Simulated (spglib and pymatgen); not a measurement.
NaTlO in P6₃mc

Space group P6₃mc (No. 186); a = b = 3.4844 Å, c = 11.3946 Å, α = β = 90.00°, γ = 120.00°

```
atom  site  symmetry       x       y       z
----  ----  --------  ------  ------  ------
Na      2b       3m.  0.3333  0.6667  0.3939
Tl      2b       3m.  0.3333  0.6667  0.1157
O       2a       3m.  0.0000  0.0000  0.4904
```

Expand the sites to the full conventional cell.

6 atoms, in fractional coordinates:

```
atom       x       y       z
----  ------  ------  ------
Na    0.3333  0.6667  0.3939
Na    0.6667  0.3333  0.8939
Tl    0.3333  0.6667  0.1157
Tl    0.6667  0.3333  0.6157
O     0.0000  0.0000  0.4904
O     0.0000  0.0000  0.9904
```

Coordinates from mp-1220867 of the Materials Project (computed, not measured). (spglib and pymatgen; tolerance 0.01 Å.)
